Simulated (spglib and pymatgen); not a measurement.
TmTe structure problem

Given:

```yaml
crystal:
  lattice:
    - [4.24872, 0.00000, 0.00000]
    - [-2.12436, 3.67950, 0.00000]
    - [0.00000, 0.00000, 7.24147]
  atoms:
    - { symbol: Tm, position: [0.00000, 0.00000, 0.50000] }
    - { symbol: Tm, position: [0.00000, 0.00000, 0.00000] }
    - { symbol: Te, position: [0.33333, 0.66667, 0.25000] }
    - { symbol: Te, position: [0.66667, 0.33333, 0.75000] }
```

Determine the space group and list the independent atoms.

Hexagonal, point group 6/mmm, Pearson symbol hP4, NiAs type structure; the primitive cell holds 4 atoms. Sites, in one of the equivalent choices of origin:

Space group P6₃/mmc (No. 194); a = 4.249 Å, b = 4.249 Å, c = 7.241 Å, α = 90.00°, β = 90.00°, γ = 120.00°

| atom | site | symmetry | x | y | z |
|---|---|---|---|---|---|
| Tm | 2a | -3m. | 0.0000 | 0.0000 | 0.0000 |
| Te | 2c | -6m2 | 0.3333 | 0.6667 | 0.2500 |

Structure: Materials Project mp-1094027, relaxed with DFT. Worked out with spglib and pymatgen to 0.01 Å.
